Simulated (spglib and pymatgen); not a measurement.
Space group Cmcm (No. 63); a = 4.3409 Å, b = 10.3129 Å, c = 8.0203 Å, α = 90.00°, β = 90.00°, γ = 90.00°

```tsv
atom	site	symmetry	x	y	z
Sm	4c	m2m	0.0000	0.0700	0.7500
In	8f	m..	0.0000	0.6447	0.0506
Ir	4c	m2m	0.0000	0.2204	0.2500
```

### Question
List the strongest reflections for Co Kα radiation (λ = 1.79026 Å).

### Answer
Simulated powder pattern, Co Kα, λ = 1.79026 Å (kinematic, ideal powder, no thermal factors, no anomalous dispersion; the 30 strongest lines at most, above 1 %, up to 2θ = 90°):

```tsv
2θ (°)	I/Imax (%)	hkl
19.99	25	(020)
25.80	16	(002)
28.96	9.4	(111)
36.85	96	(112)
38.80	12	(130)
41.02	100	(131)
42.78	38	(041)
44.31	19	(023)
47.18	33	(132)
47.49	44	(113)
48.71	45	(200)
48.76	21	(042)
53.03	18	(004)
56.28	19	(133)
57.68	5.9	(043)
59.91	5.0	(114)
66.81	21	(241)
67.95	10	(223)
69.03	12	(062)
71.39	14	(242)
71.70	6.3	(153)
74.86	14	(204)
78.78	5.9	(243)+(311)
79.83	22	(170)
80.99	21	(135)
82.18	9.5	(045)
83.11	9.9	(312)
84.08	5.3	(006)
85.75	13	(331)
88.98	13	(262)
```

Coordinates from mp-21853 of the Materials Project (computed, not measured). Worked out with spglib and pymatgen to 0.01 Å.
